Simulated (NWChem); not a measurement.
Molecule: C$_{2}$H$_{4}$BFN$_{2}$; SMILES N#CCB(N)F

```xyz
10

N      0.2492     2.6125     0.0000
C     -0.3553     1.6077     0.0000
C     -1.0065     0.3085     0.0000
B      0.0370    -0.9072     0.0000
N      1.4197    -0.7138     0.0000
F     -0.4757    -2.1568     0.0000
H     -1.6699     0.2137    -0.8873
H     -1.6699     0.2137     0.8873
H      1.8383     0.2175     0.0000
H      2.0864    -1.4857     0.0000
```
Atoms are numbered in this order, from 1.

Results from NWChem. Pople sets run with spherical d functions. All runs use the structure optimised with PBE-D3(BJ)/def2-SVP. Total energies compare along this basis series because the functional is fixed.

```json
[
 {"level": "PBE0/STO-3G", "basis functions": "34", "energy (Ha)": "-308.4475", "highest occupied level (eV)": "___", "orbital gap (eV)": "___", "dipole (D)": "___"},
 {"level": "PBE0/3-21G", "basis functions": "62", "energy (Ha)": "-310.8768", "highest occupied level (eV)": "-8.36", "orbital gap (eV)": "9.54", "dipole (D)": "2.30"},
 {"level": "PBE0/6-31G*", "basis functions": "92", "energy (Ha)": "-312.5604", "highest occupied level (eV)": "-8.51", "orbital gap (eV)": "9.48", "dipole (D)": "2.50"},
 {"level": "PBE0/6-31+G*", "basis functions": "116", "energy (Ha)": "-312.5784", "highest occupied level (eV)": "-8.89", "orbital gap (eV)": "8.64", "dipole (D)": "2.42"},
 {"level": "PBE0/6-311G**", "basis functions": "132", "energy (Ha)": "-312.6544", "highest occupied level (eV)": "-8.77", "orbital gap (eV)": "9.46", "dipole (D)": "2.42"},
 {"level": "PBE0/6-311++G**", "basis functions": "160", "energy (Ha)": "-312.6623", "highest occupied level (eV)": "-8.96", "orbital gap (eV)": "8.61", "dipole (D)": "2.42"}
]
```

**Question.** What belongs in the gaps?

**Answer.** 
- PBE0/STO-3G, highest occupied level (eV): -5.74
- PBE0/STO-3G, orbital gap (eV): 10.03
- PBE0/STO-3G, dipole (D): 2.71
